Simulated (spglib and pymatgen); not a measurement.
```
CELL_PARAMETERS angstrom
     21.01820     0.00000     0.00000
      0.00000     3.97832     0.00000
      0.00000     0.00000     4.01292
ATOMIC_POSITIONS crystal
  Tb 0.11443 0.25000 0.23228
  Tb 0.88557 0.75000 0.76772
  Tb 0.38557 0.75000 0.73228
  Tb 0.61443 0.25000 0.26772
  Ag 0.25001 0.75000 0.22975
  Ag 0.74999 0.25000 0.77025
  Ag 0.24999 0.25000 0.72975
  Ag 0.75001 0.75000 0.27025
  As 0.00123 0.25000 0.71940
  As 0.99877 0.75000 0.28060
  As 0.49877 0.75000 0.21940
  As 0.50123 0.25000 0.78060
  As 0.15618 0.75000 0.73143
  As 0.84382 0.25000 0.26857
  As 0.34382 0.25000 0.23143
  As 0.65618 0.75000 0.76857
```

**Question.** Give it as an XYZ file.

**Answer.** 
```xyz
16
Lattice="21.0182 0.0000 0.0000 0.0000 3.9783 0.0000 0.0000 0.0000 4.0129" Properties=species:S:1:pos:R:3 pbc="T T T"
Tb     2.4051     0.9946     0.9321
Tb    18.6131     2.9837     3.0808
Tb     8.1040     2.9837     2.9386
Tb    12.9142     0.9946     1.0743
Ag     5.2548     2.9837     0.9220
Ag    15.7634     0.9946     3.0910
Ag     5.2543     0.9946     2.9284
Ag    15.7639     2.9837     1.0845
As     0.0259     0.9946     2.8869
As    20.9923     2.9837     1.1260
As    10.4832     2.9837     0.8804
As    10.5350     0.9946     3.1325
As     3.2826     2.9837     2.9352
As    17.7356     0.9946     1.0777
As     7.2265     0.9946     0.9287
As    13.7917     2.9837     3.0842
```

Coordinates from mp-1186868 of the Materials Project (computed, not measured). (spglib and pymatgen; tolerance 0.01 Å.)
